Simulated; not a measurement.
# CaSiS3 (built on the sites of a database entry of CaSnO3): following an unstable mode, part 2 of 3

Wanted: the energy along a soft mode of CaSiS3 (built on the sites of a database entry of CaSnO3) and the structure at the end.

DFT LDA, scalar-relativistic, plane waves, PAW.

So far, highest frequency on the path or at a solved wavevector (cm⁻¹): step 2 (response at finite wavevector) 476. Also lowest frequency on the path (cm⁻¹): step 2 -239.

The structure was built from a prototype and need not be the compound's stable phase.

## (6) Relaxing from the distorted cell

Starting from the lowest point found, all atoms and the cell are let go, so that strain and other modes of the same symmetry can join in.

input.yaml reads:

```yaml
crystal:
  lattice:
    - [4.9888460449, 0.0, 0.0]
    - [0.0, 4.9888460449, 0.0]
    - [0.0, 0.0, 4.9888460449]
  atoms:
    - { symbol: Ca, position: [0.5, 0.5016951978, 0.5016951978] }
    - { symbol: Si, position: [0.0, 0.0850425258, 0.0850425258] }
    - { symbol: S, position: [0.0, 0.4617639153, 0.4617639153] }
    - { symbol: S, position: [0.5, -0.0001454062, 0.4617639153] }
    - { symbol: S, position: [0.5, 0.4617639153, -0.0001454062] }
kpoints:
  mp_grid: { grid: [6, 6, 6] }
hamiltonian:
  xc: lda
scf:
  occupations: { method: methfessel_paxton, width: 0.15 }
output:
  forces: true
  stress: true
  eigenvalues: true
relax:
  adjacent_minimum: "off"
  f_tol: 0.002
  max_steps: 120
  cell: { stress_tol: 0.03 }
```

Run with:

```bash
dft run input.yaml --threads 4 --pin off --max-ram 7168MiB --backend cpu --events-out ev --progress --plain --runs-dir out
```

Numbers of over 12 decimals in the logs are rounded to 6 here.

The program printed:

```text
[...]
Crystal: 5 atoms, lattice volume = 124.165 Å³
Basis set: ecut = 420 eV, 2469 PW (Γ)
Bands: 21, of which v1, the nominal top of the filled ones, is band 16 counted from 1 (15 counted from 0)
Symmetry: 4 space group operations
[...]
k-points: 52 of 216 (time reversal used)
[...]
SCF iter   1: F=—  HF=-4989.099899 eV  |F-HF|=—  |Δ(HF+E_count)|=         —  Δρ=5.24e-3  dr2=3.29e-2  ethr=1.77e-3  ⟨swp⟩=8.7  Hψ=6446  notcnv=0
[...]
SCF iter   7: F=-4989.092026 eV  HF=-4989.092026 eV  |F-HF|=9.19e-9  |Δ(HF+E_count)|=   1.64e-8  S|Δr|=    0.00e0  Δρ=2.97e-6  dr2=2.42e-8  ethr=3.13e-10  ⟨swp⟩=5.4  Hψ=4599  notcnv=0
SCF 1 converged in 7 iterations: F = -4989.092026 eV  dr2 = 2.42e-8
[...]
relax step   1: F+E_penalty+E_count = -4989.09202626 eV  Δ(F+E_penalty+E_count) = +0.000e0 eV  max|allowed force component| = 1.758e0 eV/Å  Δτ_max = 0.0000 Å  P = +0.355 GPa  Ω = 124.165 Å³  (7 SCF iters, dr2 threshold 1.00e-7 eV, accepted)
Crystal: 5 atoms, lattice volume = 126.119 Å³
Basis set: ecut = 420 eV, 2517 PW (Γ)
[...]
SCF iter   9: F=-4989.879768 eV  HF=-4989.879768 eV  |F-HF|=2.97e-8  |Δ(HF+E_count)|=   1.03e-7  S|Δr|=    0.00e0  Δρ=4.71e-6  dr2=4.24e-8  ethr=1.56e-9  ⟨swp⟩=5.2  Hψ=4265  notcnv=0
SCF 2 converged in 9 iterations: F = -4989.879768 eV  dr2 = 4.24e-8
relax step   2: F+E_penalty+E_count = -4989.87976806 eV  Δ(F+E_penalty+E_count) = -7.877e-1 eV  max|allowed force component| = 1.659e0 eV/Å  Δτ_max = 0.1948 Å  P = +0.449 GPa  Ω = 126.119 Å³  energy of the carried Pulay correction = -1.131e-4 eV  (9 SCF iters, dr2 threshold 5.00e-7 eV, accepted)
Crystal: 5 atoms, lattice volume = 127.938 Å³
[...]
SCF iter   9: F=-4990.524048 eV  HF=-4990.524048 eV  |F-HF|=2.14e-8  |Δ(HF+E_count)|=   7.56e-8  S|Δr|=    0.00e0  Δρ=6.73e-6  dr2=6.88e-8  ethr=1.56e-9  ⟨swp⟩=5.8  Hψ=4743  notcnv=0
SCF 3 converged in 9 iterations: F = -4990.524048 eV  dr2 = 6.88e-8
relax step   3: F+E_penalty+E_count = -4990.52404780 eV  Δ(F+E_penalty+E_count) = -6.443e-1 eV  max|allowed force component| = 9.284e-1 eV/Å  Δτ_max = 0.1935 Å  P = +1.856 GPa  Ω = 127.938 Å³  energy of the carried Pulay correction = -2.168e-4 eV  (9 SCF iters, dr2 threshold 5.00e-7 eV, accepted)
[... from here on, the SCF cycles and remarks between the steps are left out ...]
relax step   4: F+E_penalty+E_count = -4990.88469404 eV  Δ(F+E_penalty+E_count) = -3.606e-1 eV  max|allowed force component| = 2.441e0 eV/Å  Δτ_max = 0.1945 Å  P = +3.587 GPa  Ω = 130.549 Å³  energy of the carried Pulay correction = -3.630e-4 eV  (10 SCF iters, dr2 threshold 5.00e-7 eV, accepted)
relax step   5: F+E_penalty+E_count = -4992.13777929 eV  Δ(F+E_penalty+E_count) = -1.253e0 eV  max|allowed force component| = 1.997e0 eV/Å  Δτ_max = 0.1961 Å  P = +0.509 GPa  Ω = 132.396 Å³  energy of the carried Pulay correction = -4.648e-4 eV  (7 SCF iters, dr2 threshold 5.00e-7 eV, accepted)
relax step   6: F+E_penalty+E_count = -4992.57581314 eV  Δ(F+E_penalty+E_count) = -4.380e-1 eV  max|allowed force component| = 1.709e0 eV/Å  Δτ_max = 0.1953 Å  P = +2.486 GPa  Ω = 133.715 Å³  energy of the carried Pulay correction = -5.365e-4 eV  (7 SCF iters, dr2 threshold 5.00e-7 eV, accepted)
relax step   7: F+E_penalty+E_count = -4992.70463972 eV  Δ(F+E_penalty+E_count) = -1.288e-1 eV  max|allowed force component| = 1.121e0 eV/Å  Δτ_max = 0.1566 Å  P = -0.893 GPa  Ω = 139.346 Å³  energy of the carried Pulay correction = -8.346e-4 eV  (7 SCF iters, dr2 threshold 5.00e-7 eV, accepted)
relax step   8: F+E_penalty+E_count = -4992.81469277 eV  Δ(F+E_penalty+E_count) = -1.101e-1 eV  max|allowed force component| = 1.858e-1 eV/Å  Δτ_max = 0.1009 Å  P = +0.008 GPa  Ω = 139.142 Å³  energy of the carried Pulay correction = -8.240e-4 eV  (6 SCF iters, dr2 threshold 5.00e-7 eV, accepted)
relax step   9: F+E_penalty+E_count = -4992.83950728 eV  Δ(F+E_penalty+E_count) = -2.481e-2 eV  max|allowed force component| = 1.236e-1 eV/Å  Δτ_max = 0.0361 Å  P = -0.022 GPa  Ω = 140.739 Å³  energy of the carried Pulay correction = -9.065e-4 eV  (6 SCF iters, dr2 threshold 5.00e-7 eV, accepted)
relax step  10: F+E_penalty+E_count = -4992.87872851 eV  Δ(F+E_penalty+E_count) = -3.922e-2 eV  max|allowed force component| = 1.487e-1 eV/Å  Δτ_max = 0.0486 Å  P = +0.099 GPa  Ω = 142.324 Å³  energy of the carried Pulay correction = -9.873e-4 eV  (6 SCF iters, dr2 threshold 5.00e-7 eV, accepted)
relax step  11: F+E_penalty+E_count = -4992.91549642 eV  Δ(F+E_penalty+E_count) = -3.677e-2 eV  max|allowed force component| = 3.271e-1 eV/Å  Δτ_max = 0.0548 Å  P = +0.155 GPa  Ω = 141.941 Å³  energy of the carried Pulay correction = -9.678e-4 eV  (6 SCF iters, dr2 threshold 5.00e-7 eV, accepted)
relax step  12: F+E_penalty+E_count = -4992.95846040 eV  Δ(F+E_penalty+E_count) = -4.296e-2 eV  max|allowed force component| = 4.114e-1 eV/Å  Δτ_max = 0.0688 Å  P = +0.085 GPa  Ω = 139.267 Å³  energy of the carried Pulay correction = -8.305e-4 eV  (6 SCF iters, dr2 threshold 5.00e-7 eV, accepted)
relax step  13: F+E_penalty+E_count = -4993.00160749 eV  Δ(F+E_penalty+E_count) = -4.315e-2 eV  max|allowed force component| = 5.078e-1 eV/Å  Δτ_max = 0.0837 Å  P = +0.137 GPa  Ω = 134.356 Å³  energy of the carried Pulay correction = -5.710e-4 eV  (6 SCF iters, dr2 threshold 5.00e-7 eV, accepted)
relax step  14: F+E_penalty+E_count = -4993.01726663 eV  Δ(F+E_penalty+E_count) = -1.566e-2 eV  max|allowed force component| = 4.643e-1 eV/Å  Δτ_max = 0.0350 Å  P = +0.147 GPa  Ω = 132.273 Å³  energy of the carried Pulay correction = -4.580e-4 eV  (6 SCF iters, dr2 threshold 5.00e-7 eV, accepted)
relax step  15: F+E_penalty+E_count = -4993.02505616 eV  Δ(F+E_penalty+E_count) = -7.790e-3 eV  max|allowed force component| = 3.290e-1 eV/Å  Δτ_max = 0.0961 Å  P = -0.034 GPa  Ω = 126.885 Å³  energy of the carried Pulay correction = -1.569e-4 eV  (6 SCF iters, dr2 threshold 5.00e-7 eV, accepted)
relax step  16: F+E_penalty+E_count = -4993.04023010 eV  Δ(F+E_penalty+E_count) = -1.517e-2 eV  max|allowed force component| = 9.101e-3 eV/Å  Δτ_max = 0.0310 Å  P = +0.046 GPa  Ω = 127.760 Å³  energy of the carried Pulay correction = -2.067e-4 eV  (6 SCF iters, dr2 threshold 5.00e-7 eV, accepted)
relax step  17: F+E_penalty+E_count = -4993.04027812 eV  Δ(F+E_penalty+E_count) = -4.802e-5 eV  max|allowed force component| = 4.903e-3 eV/Å  Δτ_max = 0.0011 Å  P = +0.027 GPa  Ω = 127.850 Å³  energy of the carried Pulay correction = -2.118e-4 eV  (4 SCF iters, dr2 threshold 1.75e-8 eV, accepted)
relax step  18: F+E_penalty+E_count = -4993.04020875 eV  Δ(F+E_penalty+E_count) = +6.937e-5 eV  max|allowed force component| = 2.756e-2 eV/Å  Δτ_max = 0.0056 Å  P = -0.009 GPa  Ω = 128.278 Å³  energy of the carried Pulay correction = -2.360e-4 eV  (6 SCF iters, dr2 threshold 4.19e-9 eV, rejected (line search))
relax step  19: F+E_penalty+E_count = -4993.04032713 eV  Δ(F+E_penalty+E_count) = -4.901e-5 eV  max|allowed force component| = 1.672e-3 eV/Å  Δτ_max = 0.0039 Å  P = +0.004 GPa  Ω = 128.101 Å³  energy of the carried Pulay correction = -2.260e-4 eV  (8 SCF iters, accepted)
relax step  20: F+E_penalty+E_count = -4993.16039921 eV  Δ(F+E_penalty+E_count) = -1.201e-1 eV  max|allowed force component| = 1.019e-2 eV/Å  Δτ_max = 0.0000 Å  P = +0.846 GPa  Ω = 128.101 Å³  stress off target by 2.25e0 GPa  SCF on the basis re-selected at this cell (its energy is not comparable with the rows above)  (8 SCF iters)
relax step  21: F+E_penalty+E_count = -4993.18347150 eV  Δ(F+E_penalty+E_count) = -2.307e-2 eV  max|allowed force component| = 3.240e-2 eV/Å  Δτ_max = 0.0238 Å  P = +0.298 GPa  Ω = 128.709 Å³  energy of the carried Pulay correction = -6.540e-5 eV  (6 SCF iters, dr2 threshold 5.00e-7 eV, accepted)
relax step  22: F+E_penalty+E_count = -4993.19032791 eV  Δ(F+E_penalty+E_count) = -6.856e-3 eV  max|allowed force component| = 4.214e-2 eV/Å  Δτ_max = 0.0177 Å  P = +0.087 GPa  Ω = 128.813 Å³  energy of the carried Pulay correction = -9.666e-5 eV  (6 SCF iters, dr2 threshold 5.00e-7 eV, accepted)
relax step  23: F+E_penalty+E_count = -4993.19088991 eV  Δ(F+E_penalty+E_count) = -5.620e-4 eV  max|allowed force component| = 2.363e-2 eV/Å  Δτ_max = 0.0110 Å  P = -0.028 GPa  Ω = 129.498 Å³  energy of the carried Pulay correction = -1.415e-4 eV  (6 SCF iters, dr2 threshold 1.11e-7 eV, accepted)
relax step  24: F+E_penalty+E_count = -4993.19104315 eV  Δ(F+E_penalty+E_count) = -1.532e-4 eV  max|allowed force component| = 2.052e-3 eV/Å  Δτ_max = 0.0046 Å  P = +0.001 GPa  Ω = 129.264 Å³  energy of the carried Pulay correction = -1.258e-4 eV  (5 SCF iters, dr2 threshold 3.49e-8 eV, accepted)
relax step  25: F+E_penalty+E_count = -4993.19104368 eV  Δ(F+E_penalty+E_count) = -5.348e-7 eV  max|allowed force component| = 9.282e-4 eV/Å  Δτ_max = 0.0004 Å  P = +0.001 GPa  Ω = 129.271 Å³  energy of the carried Pulay correction = -1.263e-4 eV  (5 SCF iters, dr2 threshold 2.63e-10 eV, accepted)
[...]
SCF iter   5: F=-4993.191297 eV  HF=-4993.191297 eV  |F-HF|=0.00e0  |Δ(HF+E_count)|=  1.46e-11  S|Δr|=    0.00e0  Δρ=4.35e-8  dr2=2.21e-12  ethr=1.00e-12  ⟨swp⟩=7.2  Hψ=5640  notcnv=0
SCF 26 converged in 5 iterations: F = -4993.191297 eV  dr2 = 2.21e-12
relax step  26: F+E_penalty+E_count = -4993.19129678 eV  Δ(F+E_penalty+E_count) = -2.531e-4 eV  max|allowed force component| = 9.249e-4 eV/Å  Δτ_max = 0.0000 Å  P = +0.004 GPa  Ω = 129.271 Å³  stress off target by 1.04e-2 GPa  SCF on the basis re-selected at this cell (its energy is not comparable with the rows above)  (5 SCF iters)
[...]
SCF converged after 5 iterations
[...]
Free energy (F): -4993.191297 eV
[...]
Internal energy: -4993.191342 eV  (E = F + TS)
E sigma→0 (E₀):  -4993.191308 eV
Entropy (-TS):   0.000045 eV (0.009 meV/atom)
Fermi energy:    4.448005 eV
Step filling:    the computed levels leave a gap of 0.7420 eV = 4.9 smearing widths at the electron count; against every level under it full and every level over it empty, smearing changes F+E_penalty+E_count by +3.16e-3 meV and its σ→0 estimate by -8.10e-3 meV
[...]
--- Forces (eV/Å), atoms counted from 1 ---
  atom   1  Ca     0.00000000     0.00026203     0.00026203
  atom   2  Si     0.00000000     0.00015789     0.00015789
  atom   3  S     -0.00000000     0.00006587     0.00006587
  atom   4  S      0.00000000    -0.00092545     0.00043712
  atom   5  S     -0.00000000     0.00043712    -0.00092545
  max |Σ_I F_I| component: 2.54e-6 eV/Å
--- Stress (GPa, compression-positive) ---
       -0.000023       0.000000      -0.000000
        0.000000       0.005946       0.004474
       -0.000000       0.004474       0.005946
  P = ⅓ Tr σ = 0.0040 GPa (0.040 kbar)
--- Band table (eV; the first three rows and the last of 52) ---
  k-point 0: bands = [... 12 lower, 2.1619, 2.5740, 3.3730, 3.7880, 5.6971, 6.2453, 6.6311, 7.9090, ... 1 higher]
  k-point 1: bands = [... 12 lower, 2.1962, 2.5379, 3.0983, 3.5022, 5.5996, 6.5959, 6.9291, 7.8759, ... 1 higher]
  k-point 2: bands = [... 12 lower, 2.3381, 2.3682, 2.7350, 3.0415, 5.4960, 6.1270, 7.2217, 7.6957, ... 1 higher]
  k-point 51: bands = [... 12 lower, 1.4990, 2.7778, 3.7961, 3.8635, 5.4960, 7.2175, 7.7964, 7.9498, ... 1 higher]
--- Relaxed structure (24 steps of the walk, 23 accepted, 2 SCFs on fresh bases) ---
  F+E_penalty+E_count = -4993.19129678 eV   max|allowed force component| = 9.249e-4 eV/Å   (the final SCF, on the basis selected at the relaxed cell)
  cell:  # Å, volume = 129.2712 Å³
    - [5.206067, 0, 0]
    - [0, 5.276989, 1.736590]
    - [0, 1.736590, 5.276989]
  atoms:
    - { symbol: Ca, position: [0.500000, 0.460962, 0.460962] }
    - { symbol: Si, position: [0, 0.216484, 0.216484] }
    - { symbol: S, position: [0, 0.430140, 0.430140] }
    - { symbol: S, position: [0.500000, -0.00606827, 0.408602] }
    - { symbol: S, position: [0.500000, 0.408602, -0.00606827] }
```

Elapsed: 1.8 min, on 4 threads of Arm Neoverse V2, shared host; peak memory 0.47 GiB; 6.8 min of CPU time.

Step by step (22 of 26):

```tsv
step	energy less that of the first step (eV)	largest force component (eV/Å)	pressure (GPa)	volume (Å³)
1	0.0000	1.7578	0.35	124.17
2	-0.7877	1.6593	0.45	126.12
3	-1.4320	0.9284	1.86	127.94
5	-3.0458	1.9970	0.51	132.40
6	-3.4838	1.7086	2.49	133.72
7	-3.6126	1.1213	-0.89	139.35
8	-3.7227	0.1858	0.01	139.14
9	-3.7475	0.1236	-0.02	140.74
11	-3.8235	0.3271	0.16	141.94
12	-3.8664	0.4114	0.08	139.27
13	-3.9096	0.5078	0.14	134.36
14	-3.9252	0.4643	0.15	132.27
15	-3.9330	0.3290	-0.03	126.88
16	-3.9482	0.0091	0.05	127.76
18	-3.9482	0.0276	-0.01	128.28
19	-3.9483	0.0017	0.00	128.10
20*	-4.0684	0.0102	0.85	128.10
21	-4.0914	0.0324	0.30	128.71
22	-4.0983	0.0421	0.09	128.81
24	-4.0990	0.0021	0.00	129.26
25	-4.0990	0.0009	0.00	129.27
26*	-4.0993	0.0009	0.00	129.27
```

Relaxation steps marked * repeat the geometry before them on a plane-wave basis chosen anew for their cell, so energy and pressure can jump there. Other such steps can lie between the rows shown. Relaxation step 18 was tried and not accepted.

The run keeps the 4 symmetry operations that it works with, so distortions that break them were not tested.

```tsv
cell as run	before	after	change
a (Å)	4.989	5.206	+4.4 %
b (Å)	4.989	5.555	+11.4 %
c (Å)	4.989	5.555	+11.4 %
α (°)	90.00	53.57	-40.5 %
volume (Å³/atom)	24.83	25.85	+4.1 %
```

The atoms that moved most (Å, as changes of fractional coordinates times the final cell):

```tsv
atom	dx	dy	dz	length
Si2	0.000	0.922	0.922	1.304
Ca1	0.000	-0.286	-0.286	0.404
S4	0.000	-0.124	-0.291	0.316
S5	0.000	-0.291	-0.124	0.316
S3	0.000	-0.222	-0.222	0.314
```

The relaxed structure:

```xyz
5
Lattice="5.2061 0.0000 0.0000 0.0000 5.2770 1.7366 0.0000 1.7366 5.2770" Properties=species:S:1:pos:R:3 pbc="T T T"
Ca    2.6030    3.2330    3.2330
Si    0.0000    1.5183    1.5183
S     0.0000    3.0168    3.0168
S     2.6030    0.6776    2.1456
S     2.6030    2.1456    0.6776
```

Numbers from this step:

| Item | Value |
| --- | --- |
| pressure | 0.003957 GPa |
| volume per atom | 25.85 Å³ |
| gap on the k-mesh | 0.7420 eV |

The distorted start has space group Amm2; the relaxation ends in Amm2.

## (7) The new phase in its own primitive cell

The relaxed structure is symmetrised, reduced to its primitive cell and relaxed tightly, as its phonons need.

input.yaml reads:

```yaml
crystal:
  lattice:
    - [5.2060668759, 0.0, 0.0]
    - [0.0, 2.5034401389, 4.9593495838]
    - [0.0, -2.5034401389, 4.9593495838]
  atoms:
    - { symbol: Ca, position: [0.5, 0.5390375027, 0.5390375027] }
    - { symbol: Si, position: [0.0, 0.7835159517, 0.7835159517] }
    - { symbol: S, position: [0.0, 0.5698597239, 0.5698597239] }
    - { symbol: S, position: [0.5, 0.5913984055, 0.0060682682] }
    - { symbol: S, position: [0.5, 0.0060682682, 0.5913984055] }
kpoints:
  mp_grid: { grid: [6, 6, 6] }
hamiltonian:
  xc: lda
scf:
  occupations: { method: fixed }
output:
  forces: true
  stress: true
  eigenvalues: true
relax:
  adjacent_minimum: "off"
  f_tol: 0.001
  max_steps: 60
  cell: { stress_tol: 0.01 }
```

The program printed:

```text
[...]
Crystal: 5 atoms, lattice volume = 129.271 Å³
Basis set: ecut = 420 eV, 2529 PW (Γ)
Bands: 21, of which v1, the nominal top of the filled ones, is band 16 counted from 1 (15 counted from 0)
Symmetry: 4 space group operations
[...]
k-points: 52 of 216 (time reversal used)
[...]
cell:  # Å, volume = 129.2861 Å³
    - [5.206042, 0, 0]
    - [0, 2.503387, 4.960049]
    - [0, -2.503387, 4.960049]
  atoms:
    - { symbol: Ca, position: [0.500000, 0.539050, 0.539050] }
    - { symbol: Si, position: [0, 0.783481, 0.783481] }
    - { symbol: S, position: [0, 0.569855, 0.569855] }
    - { symbol: S, position: [0.500000, 0.591402, 0.00609212] }
    - { symbol: S, position: [0.500000, 0.00609212, 0.591402] }
[key lines of the parts left out:]
SCF converged after 7 iterations
Free energy (F): -4993.191301 eV
Fermi energy:    4.086893 eV
P = ⅓ Tr σ = -0.0009 GPa (-0.009 kbar)
```

Run time: 13 s. Hardware: 4 threads; peak memory 0.44 GiB.

Little changed from the start: no atom moved by 0.005 Å and no cell edge by 0.1 %.

This step gave:

| Property | Result |
| --- | --- |
| pressure | -9.23e-4 GPa |
| gap on the k-mesh | 0.7417 eV |
| volume per atom | 25.86 Å³ |
| direct gap on mesh | 0.9031 eV |

The largest force component left is 0.62 meV/Å and the pressure is -0.001 GPa, within the tolerances set. The cell now holds 25.86 Å³/atom.

(Part 2 of 3 ends here.)

[Logs are printed without paths, hosts, clocks, repeated set-up lines and the standing remarks that a program may print on its own settings, such as how far it seeks lower states.]

[Hosts, paths, dates, database ids (printed as entryN), source tags and the programs' standing remarks are cut or masked in the printed files.]
